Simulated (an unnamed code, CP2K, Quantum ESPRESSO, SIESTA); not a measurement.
## One structure in several programs: Al₂Cu (P1, 3 atoms in the cell)

Self-consistent single point.

```yaml
crystal:
  lattice:
    - [4.10518, 0.00000, 0.00000]
    - [0.00000, 4.10518, 0.00000]
    - [0.00000, 0.00000, 2.89131]
  atoms:
    - { symbol: Al, position: [0.51385, 0.00099, 0.48325] }
    - { symbol: Al, position: [0.97680, 0.52051, 0.50282] }
    - { symbol: Cu, position: [0.00935, 0.97850, 0.01393] }
```

Shared settings, as the unnamed code writes them: kpoints.mp_grid.grid = 7 7 10; scf.occupations.method = gaussian; scf.occupations.width = 0.1 eV. Potentials and cutoffs stand in the table.

```
code                                                                                                                                      model  pressure (GPa)  largest force (eV/Å)       cutoff
----------------  -----------------------------------------------------------------------------------------------------------------------------  --------------  --------------------  -----------
SIESTA            GGA PBEsol, numerical atomic orbitals DZP, PseudoDojo PBEsol standard norm-conserving potentials (rewritten from UPF to PSML)            0.13                 1.491  grid 300 Ry
Quantum ESPRESSO                                                                           PBEsol, SSSP 1.1.2 efficiency (PBE) pseudopotentials           -1.13                 1.381        50 Ry
CP2K                                                                 PBEsol, GPW, DZVP-MOLOPT-SR-GTH basis, GTH-PBE potentials (GTH_POTENTIALS)            0.92                 1.423  grid 600 Ry
unnamed                                                                                                         PBEsol, PAW files made with PBE           -0.91                 1.367      default
```

Size of the force on each atom (eV/Å): Sizes of forces hide their directions.

| code | Al1 | Al2 | Cu3 |
|---|---|---|---|
| SIESTA | 0.634 | 1.491 | 1.271 |
| Quantum ESPRESSO | 0.575 | 1.381 | 1.194 |
| CP2K | 0.580 | 1.423 | 1.233 |
| unnamed code | 0.569 | 1.367 | 1.183 |

On the unnamed code's run: spin polarisation is off.

The spread over the programs that give each value: pressure within 2.05 GPa; largest force within 0.124 eV/Å.

SIESTA and CP2K use small atom-centred bases, whose incompleteness enters pressures, forces and empty levels differently from a plane-wave cutoff. The unnamed code's pressure is given at a fixed set of plane waves, as the other plane-wave codes print theirs; with its correction for the finite basis it is -0.87 GPa. In the pressure, SIESTA (by 1.15) and CP2K (by 1.94) lie more than 1 GPa from the median of the plane-wave programs. In the force vectors, SIESTA (by 0.120) lies more than 0.08 eV/Å from the median of the plane-wave programs.

The starting cell comes from a database of computed structures (which also holds hypothetical and non-ambient phases and stackings), without a prior relaxation at this level. Its atoms were displaced at random from the sites of space group no. 123.

Keys are those of the unnamed code.
